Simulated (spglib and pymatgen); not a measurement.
## Nd2S3: one structure

```cif
data_Nd8S12
_chemical_formula_sum 'Nd8 S12'
_space_group_name_H-M_alt 'Pnma'
_space_group_IT_number 62
_space_group_name_Hall '-P 2ac 2n'
_cell_length_a 7.51250
_cell_length_b 4.05422
_cell_length_c 15.66628
_cell_angle_alpha 90.000
_cell_angle_beta 90.000
_cell_angle_gamma 90.000
loop_
_atom_site_label
_atom_site_type_symbol
_atom_site_symmetry_multiplicity
_atom_site_Wyckoff_symbol
_atom_site_fract_x
_atom_site_fract_y
_atom_site_fract_z
_atom_site_occupancy
Nd1 Nd 4 c 0.26484 0.25000 0.04416 1
Nd2 Nd 4 c 0.14486 0.25000 0.79574 1
S1 S 4 c 0.00979 0.25000 0.60908 1
S2 S 4 c 0.14610 0.25000 0.21889 1
S3 S 4 c 0.37362 0.25000 0.43275 1
```

Question: List the strongest reflections for Cu Kα radiation (λ = 1.54184 Å).

Answer: Simulated powder pattern, Cu Kα, λ = 1.54184 Å (kinematic, ideal powder, no thermal factors, no anomalous dispersion; the 30 strongest lines at most, above 1 %, up to 2θ = 90°):

```csv
2θ (°),d (Å),I/Imax (%),hkl
20.71,4.288,15,(103)
22.65,3.925,15,(011)
22.70,3.917,18,(004)
23.69,3.756,31,(200)
24.37,3.653,39,(201)
25.61,3.479,100,(111)
25.65,3.473,78,(104)
26.31,3.387,12,(202)
27.86,3.202,54,(013)
30.92,2.892,20,(105)
32.49,2.755,16,(210)
33.04,2.711,15,(204)
33.99,2.638,17,(114)
34.51,2.599,74,(212)
36.23,2.479,28,(015)
36.88,2.437,38,(213)
38.23,2.354,47,(115)
39.93,2.258,16,(303)
42.84,2.111,22,(311)
43.75,2.069,18,(215)
44.71,2.027,36,(020)
46.01,1.973,20,(313)
47.99,1.896,20,(117)
48.01,1.895,13,(108)
49.94,1.826,19,(402)
50.50,1.807,14,(306)
52.25,1.751,23,(124)
69.05,1.360,13,(513)
69.24,1.357,14,(422)
69.30,1.356,11,(417)
```

The structure is the DFT-relaxed one (GGA, GGA+U or r2SCAN) of Materials Project entry mp-438. Analysis: spglib and pymatgen, 0.01 Å.
